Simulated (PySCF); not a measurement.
Gas-phase reaction: 2 BH + H₂ + 2 NH₂ → 2 H₂BNH₂

Method: PySCF energies plus ideal-gas RRHO corrections (1 bar). † marks an energy on the PBE0/def2-TZVP geometry and frequencies; other levels use their own. MP2 freezes the core. Open shells (unrestricted): NH₂ (multiplicity 2); the rest are closed-shell singlets. H₂BNH₂: computed as isolated molecules; such fragments, hydroxides, amides, oligomers or adducts are transient or little studied in the gas. MP2 isn't extrapolated to the basis-set limit; its ΔH°(298 K) is -1512.5 kJ in def2-SVP and -1490.8 kJ in def2-TZVPP. The harmonic model lacks anharmonicity and excited electronic states, which grow with temperature; levels with a mode under 35 cm⁻¹ are left out.

ΔH° and ΔS° at 298 K: MP2/def2-SVP† -1513 kJ, -407 J/K; PBE/def2-SVP -1548 kJ, -408 J/K; r2SCAN/def2-TZVP† -1481 kJ, -407 J/K.

With the heat capacities included, give log10 K (1 bar) at 500, 1200, 1400, 1600, 2500 K from MP2/def2-SVP†, PBE/def2-SVP, r2SCAN/def2-TZVP†.


```tsv
T (K)	MP2/def2-SVP†	PBE/def2-SVP	r2SCAN/def2-TZVP†
500	136.5	140.1	133.2
1200	43.7	45.3	42.3
1400	34.2	35.6	33.1
1600	27.2	28.4	26.2
2500	9.6	10.4	8.9
```
